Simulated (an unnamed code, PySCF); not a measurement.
HMoO, SMILES [OH][Mo] (connectivity only; charge and spin as stated), neutral, multiplicity 6. Atoms are numbered in the order given.

```xyz
3

Mo     0.0000    -0.3492     0.0000
O     -0.1011     1.5692     0.0000
H      0.7201     2.0703     0.0000
```
Charge 0, spin multiplicity 6.

Geometry: PBE0-D3(BJ)/def2-TZVPD. The multiplicity is an assumed one; other spin states were not compared. The def2 effective core potentials stand for the cores of Mo; spin–orbit coupling is left out.

Two levels are set side by side: PBE-D3(BJ)/def2-TZVPD (unnamed code) and PBE0-D3(BJ)/def2-TZVPD (unnamed code). Each level has its own optimised geometry; the coordinates shown are those of the second. Frequencies come from the Hessian of PySCF at each geometry. Differences are taken from unrounded values.

```csv
quantity,PBE0-D3(BJ),PBE-D3(BJ),PBE-D3(BJ) minus PBE0-D3(BJ)
mean bond length (Å),1.442,1.451,0.010
bond Mo1–O2 (Å),1.921,1.927,0.006
bond O2–H3 (Å),0.962,0.975,0.013
highest harmonic wavenumber (cm⁻¹),3851,3658,-193
mean harmonic wavenumber (cm⁻¹),1730,1659,-71
zero-point energy (kcal/mol),7.42,7.11,-0.31
```

Exact exchange shortens and stiffens bonds; PBE has none. Differences between two approximate levels are no errors against the true value.
